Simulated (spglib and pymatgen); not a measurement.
## Nb₂Co₁₂P₇: a form to analyse

Space group P-6 (No. 174); a = 8.8115 Å, b = 8.8115 Å, c = 3.5022 Å, α = 90.00°, β = 90.00°, γ = 120.00°

```json
[
 {"atom": "Nb", "site": "1f", "symmetry": "-6..", "x": "0.6667", "y": "0.3333", "z": "0.5000"},
 {"atom": "Nb", "site": "1c", "symmetry": "-6..", "x": "0.3333", "y": "0.6667", "z": "0.0000"},
 {"atom": "Co", "site": "3j", "symmetry": "m..", "x": "0.1570", "y": "0.2772", "z": "0.0000"},
 {"atom": "Co", "site": "3k", "symmetry": "m..", "x": "0.0514", "y": "0.6127", "z": "0.5000"},
 {"atom": "Co", "site": "3k", "symmetry": "m..", "x": "0.2270", "y": "0.0981", "z": "0.5000"},
 {"atom": "Co", "site": "3j", "symmetry": "m..", "x": "0.4342", "y": "0.0648", "z": "0.0000"},
 {"atom": "P", "site": "1a", "symmetry": "-6..", "x": "0.0000", "y": "0.0000", "z": "0.0000"},
 {"atom": "P", "site": "3k", "symmetry": "m..", "x": "0.1206", "y": "0.4100", "z": "0.5000"},
 {"atom": "P", "site": "3j", "symmetry": "m..", "x": "0.4143", "y": "0.2968", "z": "0.0000"}
]
```

### Question
Compute the powder pattern for Cu Kα1 radiation (λ = 1.54056 Å).

### Answer
Simulated powder pattern, Cu Kα1, λ = 1.54056 Å (kinematic, ideal powder, no thermal factors, no anomalous dispersion; the 30 strongest lines at most, above 1 %, up to 2θ = 90°):

```csv
2θ (°),I/Imax (%),hkl
28.01,2.1,(1 0 -1 1)
30.98,6.5,(1 2 -3 0)+(2 1 -3 0)
32.64,2.3,(1 1 -2 1)
35.25,3.8,(3 0 -3 0)
40.48,100,(1 2 -3 1)+(2 1 -3 1)
40.93,6.7,(2 2 -4 0)
42.69,6.1,(3 1 -4 0)+(1 3 -4 0)
43.96,8.5,(3 0 -3 1)
47.63,8.9,(4 0 -4 0)
48.80,2.1,(2 2 -4 1)
50.33,13,(3 1 -4 1)+(1 3 -4 1)
52.19,18,(0002)
52.21,7.7,(2 3 -5 0)+(3 2 -5 0)
54.75,2.5,(4 0 -4 1)
55.11,17,(4 1 -5 0)+(1 4 -5 0)
58.93,5.9,(2 3 -5 1)+(3 2 -5 1)
66.81,3.1,(5 0 -5 1)
68.38,2.7,(2 2 -4 2)
69.63,2.6,(3 1 -4 2)+(1 3 -4 2)
70.57,6.3,(2 4 -6 1)+(4 2 -6 1)
73.32,4.5,(4 0 -4 2)
74.24,2.4,(5 1 -6 1)+(1 5 -6 1)
76.95,4.2,(2 3 -5 2)+(3 2 -5 2)
78.16,1.9,(2 5 -7 0)+(5 2 -7 0)
79.34,11,(4 1 -5 2)+(1 4 -5 2)
80.23,2.7,(6 0 -6 1)
81.42,3.1,(4 3 -7 1)+(3 4 -7 1)
83.77,2.1,(5 2 -7 1)+(2 5 -7 1)
88.45,4.4,(1 6 -7 1)+(6 1 -7 1)
89.92,2.0,(3 5 -8 0)+(7 0 -7 0)
```

Structure: Materials Project mp-15842, relaxed with DFT. Worked out with spglib and pymatgen to 0.01 Å.
